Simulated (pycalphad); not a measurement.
All values are pycalphad results on the COST 507 light-alloy database (1999) (1 atm), not direct measurements. The database dates from 1999; later assessments differ in places, in temperatures and in the compounds included.

Molar enthalpy of Al-4.665Zn-3.737Sn (wt.%) in equilibrium (SER reference):

| T (K) | H (kJ/mol) | phases |
|---|---|---|
| 1100 | 34.42 | liquid |
| 1060 | 33.16 | liquid |
| 1020 | 31.89 | liquid |
| 980 | 30.62 | liquid |
| 960 | 29.98 | liquid |
| 940 | 29.35 | liquid |
| 900 | 19.99 | fcc + liquid |
| 860 | 16.69 | fcc + liquid |
| 820 | 15.00 | fcc + liquid |
| 780 | 13.69 | fcc + liquid |
| 740 | 12.44 | fcc + liquid |
| 700 | 11.23 | fcc + liquid |
| 660 | 10.05 | fcc + liquid |
| 620 | 8.89 | fcc + liquid |
| 580 | 7.76 | fcc + liquid |
| 540 | 6.64 | fcc + liquid |
| 500 | 5.55 | fcc + liquid |
| 480 | 4.94 | fcc + bct (Sn) |
| 460 | 4.41 | fcc + bct (Sn) |
| 420 | 3.36 | fcc + bct (Sn) |
| 380 | 2.31 | fcc + bct (Sn) + hcp (Zn) |

Cooling from 940 K to 480 K, across the freezing range, releases 24.4 kJ/mol, or 854 J/g. The slope is 32 J/(mol K) in the liquid and 27 J/(mol K) just below the solidus, where it includes any heat of precipitation. Liquidus 920 K, solidus 489 K. Changes were sought between steps of 20 K, so a narrower field can be missed.
